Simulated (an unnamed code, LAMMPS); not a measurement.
# Forces and charges in liquid mixture of acetonitrile and H2O at 300 K (204 atoms), part 2 of 2

Aim: energy, forces, charges and density of states of liquid mixture of acetonitrile and H2O at 300 K (204 atoms) at a fixed geometry.

unnamed code; Kohn-Sham DFT, PBEsol, PAW (set soft_2), plane waves.

The cell: 58 C, 29 N, 107 H and 10 O. The network of contacts between molecules at the start is that of the classical potential that made the cell. The functional has no dispersion term. The density was typed from a rule of thumb and may lie off the real one at this temperature. Sampling is at Γ alone, for a cell whose shortest periodic width is 14 Å.

So far: The starting structure; Making the structure; Plane-wave single point.

## 3. Plane-wave single point (continued)

Valence density in the bc plane at fractional x = 0.355, with atoms of C and N and H and O within 0.2 Å of it. It is the smooth field of the valence electrons, not physical close to the nuclei.

Values in e/Å³, 13 rows by 16 columns, each cell a mean:
```
0.1 0.1 0.1 0.1 0.0 0.0 0.0 0.0 0.5 0.5 0.4 0.1 1.0 2.6 0.2 0.0
2.3 1.7 0.7 0.8 0.3 0.0 0.0 0.0 0.8 1.4 0.4 0.1 0.8 2.0 0.3 0.4
1.0 0.6 0.3 0.5 0.2 0.0 0.0 0.0 0.4 1.6 0.5 0.0 0.0 0.0 0.0 0.2
0.0 0.1 0.4 0.1 0.0 0.0 0.0 0.0 0.2 1.9 1.0 0.1 0.3 0.7 0.3 0.0
0.2 1.1 1.3 0.1 0.0 0.0 0.0 0.0 0.0 0.3 0.2 0.0 0.5 1.4 0.4 0.0
0.1 0.6 1.0 0.1 0.0 0.0 0.0 0.0 0.0 0.0 0.0 0.0 0.1 1.4 1.2 0.1
0.0 0.0 0.1 0.0 0.0 0.0 0.0 0.0 0.0 0.0 0.0 0.0 0.0 1.1 2.6 0.3
0.3 0.2 0.1 0.0 0.0 0.0 0.0 0.0 0.1 0.3 0.2 0.0 0.0 0.1 0.4 0.2
0.4 0.3 0.3 0.1 0.0 0.0 0.0 0.0 0.2 1.9 1.3 0.1 0.0 0.0 0.0 0.1
0.0 0.0 0.1 0.1 0.0 0.0 0.0 0.0 0.1 0.7 0.6 0.0 0.0 0.0 0.0 0.0
0.1 0.5 1.5 0.4 0.0 0.0 0.1 0.1 0.0 0.3 0.3 0.0 0.0 0.0 0.0 0.1
0.6 1.5 2.1 0.5 0.0 0.1 0.9 0.7 0.2 0.8 0.6 0.1 0.0 0.0 0.3 0.9
0.1 0.1 0.1 0.0 0.0 0.0 0.2 0.2 0.0 0.1 0.0 0.0 0.0 0.0 0.1 0.2
```
Columns run along b (14.4 Å), rows up along c (14.4 Å). Atoms in or near the plane, at fractional coordinates: C at (0.85, 0.56), N at (0.88, 0.49), N at (0.02, 0.85), H at (0.24, 0.83), N at (0.15, 0.14), H at (0.94, 0.09), C at (0.58, 0.79), C at (0.11, 0.62), H at (0.15, 0.55), H at (0.15, 0.68), O at (0.82, 0.92).

Mean Löwdin charges: C -0.13, H +0.28, N -0.22, O -0.74 e (they miss 1.5 % of the electrons, so they add up to more than the cell's charge).

## 4. Distances and neighbours

Bonds and neighbours are counted at the geometry of the runs.

Density 0.763 g/cm³, 14.62 Å³ an atom.

g(r), total and by pair (bins of 0.2 Å):

```csv
r (Å),total,H-H,H-C,H-N,H-O,C-C,C-N
0.90,0.54,0.00,0.00,0.00,10.50,0.00,0.00
1.10,6.00,0.00,14.01,0.00,11.60,0.00,15.20
1.30,0.00,0.00,0.00,0.00,0.00,0.00,0.00
1.50,0.79,0.00,0.00,0.15,0.00,9.42,0.00
1.70,1.58,5.14,0.00,0.64,1.50,0.00,0.00
1.90,0.51,1.52,0.10,0.31,0.33,0.00,0.00
2.10,1.03,0.09,3.29,0.19,0.00,0.00,0.00
2.30,0.28,0.43,0.38,0.35,0.00,0.00,0.00
2.50,0.30,0.49,0.03,0.30,0.68,0.00,0.85
2.70,0.62,0.52,0.13,0.94,0.73,0.00,2.12
2.90,0.59,0.49,0.32,1.45,2.12,0.00,0.08
3.10,1.03,0.78,0.64,3.11,1.48,0.00,0.51
3.30,1.10,0.76,0.84,2.67,1.84,0.07,1.29
3.50,0.94,0.74,1.05,0.88,1.98,0.45,1.27
3.70,0.90,0.85,0.91,0.67,0.97,0.82,1.41
3.90,1.10,1.12,1.16,0.82,0.58,1.02,1.12
4.10,1.07,0.98,0.89,1.23,0.85,1.42,1.31
4.30,1.06,0.97,1.06,1.04,0.97,1.60,0.77
4.50,1.20,1.17,1.35,1.08,0.44,1.30,1.32
4.70,1.12,1.19,1.18,0.87,1.06,1.18,1.44
4.90,1.00,1.05,1.03,0.77,1.07,1.35,0.74
5.10,1.05,1.11,1.24,0.66,0.51,1.22,1.00
5.30,1.03,1.10,0.99,0.85,1.23,1.33,0.75
5.50,0.99,1.04,0.97,0.89,1.06,1.29,0.91
5.70,1.04,1.10,1.06,0.90,0.71,1.19,0.89
5.90,0.99,1.01,0.93,0.89,0.92,1.14,1.10
6.10,0.91,0.90,0.99,0.99,0.74,0.80,0.74
6.30,0.96,1.00,1.08,0.85,0.64,0.85,0.82
```

Bonds by pair of elements; cutoffs follow the first minimum of g(r), held within bounds set by covalent radii, and pairs that aren't listed don't count as bonded:

```csv
pair A-B,cutoff (Å),bonds,mean length (Å),spread (Å),shortest (Å),B about A,A about B
H-C,1.34,87,1.09,0.03,1.01,0.813,1.5
H-O,1.21,20,1,0,1,0.187,2
C-C,1.85,29,1.47,0.026,1.43,1,1
C-N,1.62,29,1.16,0.018,1.13,0.5,1
```

How many atoms have how many bonded neighbours:

```csv
element,mean,1,2,4
C,3,0,29,29
H,1,107,0,0
N,1,29,0,0
O,2,0,10,0
```

Bond angles, per cent of each kind in bins of 5°:

```csv
angle (°),C-C-H,H-C-H,C-C-N,H-O-H
95–100,0.0,2.3,0.0,0.0
100–105,11.5,31.0,0.0,0.0
105–110,24.1,33.3,0.0,100.0
110–115,47.1,27.6,0.0,0.0
115–120,16.1,4.6,0.0,0.0
120–125,1.1,1.1,0.0,0.0
125–130,0.0,0.0,0.0,0.0
130–135,0.0,0.0,0.0,0.0
135–140,0.0,0.0,0.0,0.0
140–145,0.0,0.0,0.0,0.0
145–150,0.0,0.0,0.0,0.0
150–155,0.0,0.0,0.0,0.0
155–160,0.0,0.0,0.0,0.0
160–165,0.0,0.0,0.0,0.0
165–170,0.0,0.0,24.1,0.0
170–175,0.0,0.0,44.8,0.0
175–180,0.0,0.0,31.0,0.0
```

Bond angles (no mean is given where the spread exceeds 20°):

```csv
angle,count,mean (°),spread (°)
C-C-H,87,111,4.3
H-C-H,87,108,4.9
C-C-N,29,173,3.6
H-O-H,10,110,0
```

Bond length by coordination (bonds to H left out):

```csv
element,coordination,atoms,mean bond length (Å)
C,2,29,1.32
C,4,29,1.47
```

For some of the pairs, g(r) has its first main peak near 1.7 Å (H-H), 1.1 Å (H-C), 3.2 Å (H-N), 1.0 Å (H-O), 1.5 Å (C-C) and 1.2 Å (C-N). By these cutoffs 50 % of C atoms have 2 and as many 4, all H atoms have 1, all N atoms have 1 and all O atoms have 2 bonded neighbours. The C-C-H angle averages 111° with a spread of 4°.

Local excerpt of 8 atoms (numbers count through the whole input) about C2, which bears the longest force; x, y, z are measured from there.

```csv
atom,x,y,z,distance (Å),bonds,Löwdin charge (e),Fx,Fy,Fz (eV/Å)
C2,0.00,0.00,0.00,0.00,2,0.22,5.67,2.45,0.75
N3,-0.97,-0.58,-0.03,1.13,1,-0.21,-3.62,-1.86,-0.36
C1,1.37,0.61,0.20,1.52,4,-0.50,-1.77,0.55,0.33
H4,1.81,0.97,-0.73,2.18,1,0.26,0.03,-0.04,-0.86
H5,1.30,1.56,0.80,2.18,1,0.24,-0.06,-0.95,-0.14
H6,2.10,-0.09,0.63,2.19,1,0.25,-0.26,-0.18,0.21
H173,-1.34,-2.06,-2.07,3.21,1,0.24,-0.24,0.83,0.38
H136,1.01,-2.86,1.46,3.37,1,0.25,0.36,-0.23,0.00
```

The column of bonds counts only the pairs H-C within 1.34 Å, H-O within 1.21 Å, C-C within 1.85 Å, C-N within 1.62 Å; other neighbours, such as metal atoms beside each other in a compound, aren't counted, and periodic images can show an atom twice.

## 5. Results

| Property | Result |
| --- | --- |
| free energy per atom | -159.5944 eV/atom |
| pressure | -0.2305 GPa |
| r.m.s. force component | 1.015 eV/Å |
| gap (highest filled to lowest empty level) | 4.551 eV |
| wall time of the 1 DFT run | 36 s |

What this shows: The highest filled and lowest empty levels differ by 4.55 eV (at Γ alone); a semilocal functional tends to put such gaps too low. In a disordered cell it changes from sample to sample and from frame to frame. Counting bonds as in the table, 50 % of C atoms have 2 and as many 4, all H atoms have 1, all N atoms have 1 and all O atoms have 2 bonded neighbours.

**Limits.** The force components of 1.0 eV/Å r.m.s. hold both thermal displacement and the mismatch between the potential that made the cell and DFT, above all in bond lengths inside molecules. The pressure of a single frame lacks the kinetic term.

Measured cost of this study's runs, whether or not they are used above (H107C58N29O10, 204 atoms), on shared hosts:

| program | run | level | k-mesh | cutoff | hardware | wall time |
| --- | --- | --- | --- | --- | --- | --- |
| unnamed code | SCF and DOS | PBEsol | 1×1×1 | 420 eV | 8 threads of Arm Neoverse V1 | 36 s |

[Logs are printed without paths, hosts, clocks, repeated set-up lines and the standing remarks that a program may print on its own settings, such as how far it seeks lower states.]

[Hosts, paths, dates, database ids (printed as entryN), source tags and the programs' standing remarks are cut or masked in the printed files.]
